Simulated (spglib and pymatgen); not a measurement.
The cell below is in an arbitrary setting: basis, origin, orientation and order of atoms are not standard.

```yaml
crystal:
  lattice:
    - [5.50401, 6.18589, -8.35395]
    - [-0.52934, 7.95707, 5.54325]
    - [7.81004, 5.02736, -6.47072]
  atoms:
    - { symbol: O, position: [0.66882, 0.46906, 0.73267] }
    - { symbol: O, position: [0.16882, 0.10703, 0.96965] }
    - { symbol: O, position: [0.66882, 0.28199, 0.28931] }
    - { symbol: O, position: [0.66882, 0.56429, 0.37550] }
    - { symbol: O, position: [0.66882, 0.06429, 0.02338] }
    - { symbol: O, position: [0.16882, 0.19817, 0.28931] }
    - { symbol: O, position: [0.66882, 0.87313, 0.42923] }
    - { symbol: O, position: [0.16882, 0.60703, 0.42923] }
    - { symbol: O, position: [0.16882, 0.91587, 0.37550] }
    - { symbol: O, position: [0.16882, 0.51110, 0.66621] }
    - { symbol: O, position: [0.16882, 0.41587, 0.02338] }
    - { symbol: O, position: [0.16882, 0.69817, 0.10957] }
    - { symbol: O, position: [0.66882, 0.37313, 0.96965] }
    - { symbol: O, position: [0.66882, 0.96906, 0.66621] }
    - { symbol: O, position: [0.16882, 0.01110, 0.73267] }
    - { symbol: O, position: [0.66882, 0.78199, 0.10957] }
    - { symbol: Sc, position: [0.66882, 0.06043, 0.83930] }
    - { symbol: Sc, position: [0.66882, 0.06846, 0.34314] }
    - { symbol: Sc, position: [0.16882, 0.91170, 0.05574] }
    - { symbol: Sc, position: [0.66882, 0.56846, 0.05574] }
    - { symbol: Sc, position: [0.66882, 0.56043, 0.55958] }
    - { symbol: Sc, position: [0.16882, 0.41973, 0.83930] }
    - { symbol: Sc, position: [0.16882, 0.41170, 0.34314] }
    - { symbol: Sc, position: [0.16882, 0.91973, 0.55958] }
    - { symbol: Sr, position: [0.66882, 0.73529, 0.79604] }
    - { symbol: Sr, position: [0.16882, 0.74487, 0.79604] }
    - { symbol: Sr, position: [0.16882, 0.24487, 0.60284] }
    - { symbol: Sr, position: [0.66882, 0.23529, 0.60284] }
```

What is the symmetry of this crystal? Give space group, standard cell and sites.

Orthorhombic, point group mmm, Pearson symbol oP28; the primitive cell holds 28 atoms. Sites, in one of the equivalent choices of origin:

Space group Pnma (No. 62); a = 9.7120 Å, b = 3.1948 Å, c = 11.3199 Å, α = β = γ = 90.00°

```json
[
 {"atom": "Sr", "site": "4c", "symmetry": ".m.", "x": "0.2452", "y": "0.7500", "z": "0.3466"},
 {"atom": "Sc", "site": "4c", "symmetry": ".m.", "x": "0.0703", "y": "0.7500", "z": "0.1101"},
 {"atom": "Sc", "site": "4c", "symmetry": ".m.", "x": "0.4216", "y": "0.2500", "z": "0.1063"},
 {"atom": "O", "site": "4c", "symmetry": ".m.", "x": "0.0210", "y": "0.2500", "z": "0.7168"},
 {"atom": "O", "site": "4c", "symmetry": ".m.", "x": "0.4258", "y": "0.2500", "z": "0.4261"},
 {"atom": "O", "site": "4c", "symmetry": ".m.", "x": "0.1169", "y": "0.2500", "z": "0.4798"},
 {"atom": "O", "site": "4c", "symmetry": ".m.", "x": "0.2081", "y": "0.2500", "z": "0.1601"}
]
```

Structure: Materials Project mp-770771, relaxed with DFT. By spglib and pymatgen, symprec 0.01 Å.
